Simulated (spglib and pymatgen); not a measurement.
Space group P6/mmm (No. 191); a = 5.4574 Å, b = 5.4574 Å, c = 3.1485 Å, α = 90.00°, β = 90.00°, γ = 120.00°

```
atom  site  symmetry       x       y       z
----  ----  --------  ------  ------  ------
Gd      1b     6/mmm  0.0000  0.0000  0.5000
B       2d      -6m2  0.3333  0.6667  0.5000
Ir      3f       mmm  0.0000  0.5000  0.0000
```

Task: Expand the sites to the full conventional cell.

Result: 6 atoms, in fractional coordinates:

```tsv
atom	x	y	z
Gd	0.0000	0.0000	0.5000
B	0.3333	0.6667	0.5000
B	0.6667	0.3333	0.5000
Ir	0.0000	0.5000	0.0000
Ir	0.5000	0.0000	0.0000
Ir	0.5000	0.5000	0.0000
```

The structure is the DFT-relaxed one (GGA, GGA+U or r2SCAN) of Materials Project entry mp-1077270. (spglib and pymatgen; tolerance 0.01 Å.)
